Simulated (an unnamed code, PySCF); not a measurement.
Gas-phase reaction (SMILES): CC(C)(C)[Si](F)(F)F [tert-butyl(trifluoro)silane] + Cl (HCl) -> F[Si](F)(F)Cl [chloro(trifluoro)silane] + CC(C)C; hydrogen chloride cleaves one Si-C bond, a model of a ligand-exchange step.

Geometries: B3LYP-D3(BJ)/def2-TZVP minima from the unnamed code, one conformer each, not searched for the lowest. Valence correlation only, unless marked. No spin-orbit coupling. Non-relativistic. CBS marks a two-point X^-3 extrapolation of the correlation energy; Hartree-Fock from the larger set. The bracket is a focal-point correction in the basis named. Thermal terms are rigid-rotor harmonic-oscillator values from B3LYP-D3(BJ) frequencies (unnamed code or PySCF) at 298.15 K and 1 atm. 1 Eh = 627.5095 kcal/mol.

| species | E, RI-MP2/CBS(cc-pV(T+d)Z,cc-pV(Q+d)Z)+[CCSD(T)-MP2]/cc-pV(T+d)Z (unnamed code) (Eh) | E, wB97X-V/def2-TZVPD (unnamed code) (Eh) | H - E (Eh) |
|---|---|---|---|
| CC(C)(C)[Si](F)(F)F | -746.31548 | -747.11650 | 0.14207 |
| Cl (HCl) | -460.37804 | -460.74931 | 0.01000 |
| F[Si](F)(F)Cl | -1048.48637 | -1049.43339 | 0.01742 |
| CC(C)C | -158.24115 | -158.46573 | 0.13782 |

Task: Work out ΔE and ΔH at 298.15 K at the first level, then ΔH at the second.

Result: 
1. ΔE = [(-1048.48637) + (-158.24115)] - [(-746.31548) + (-460.37804)] = -0.03400 Eh = -21.3 kcal/mol at RI-MP2/CBS(cc-pV(T+d)Z,cc-pV(Q+d)Z)+[CCSD(T)-MP2]/cc-pV(T+d)Z.
2. The terms H - E add up to 0.00317 Eh, so ΔH = (-0.03400 + (0.00317))×627.5095 = -19.3 kcal/mol.
3. At wB97X-V/def2-TZVPD the same steps give ΔE = -20.9 and ΔH = -18.9 kcal/mol, a shift of +0.4 from the first level.
4. These values are not checked against measurement here, since the tables used lack a sound gas-phase enthalpy of formation for at least one species.
